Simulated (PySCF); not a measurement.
SMILES [NH2][Pb][I] (H₂INPb) (B3LYP/def2-SVP optimised geometry):

```
5

Pb    -1.236    -1.021     0.000
I     -1.491     1.856     0.000
N      0.908    -1.021     0.000
H      1.477    -0.176    -0.017
H      1.491    -1.856    -0.018
```

Method: B3LYP/def2-TZVP, def2 effective core potentials past Kr run with PySCF 2.14.0.

Problem. What are the frontier orbital energies and the dipole moment?

Solution. HOMO-2 -7.27 eV, HOMO-1 -6.71 eV, HOMO -6.68 eV, LUMO -2.61 eV, LUMO+1 -1.42 eV; dipole moment 4.16 D.

On the same geometry PBE/def2-TZVP, def2 effective core potentials past Kr in PySCF gives HOMO-2 -6.32 eV, HOMO-1 -5.87 eV, HOMO -5.80 eV, LUMO -2.98 eV, LUMO+1 -1.83 eV; dipole moment 3.98 D.
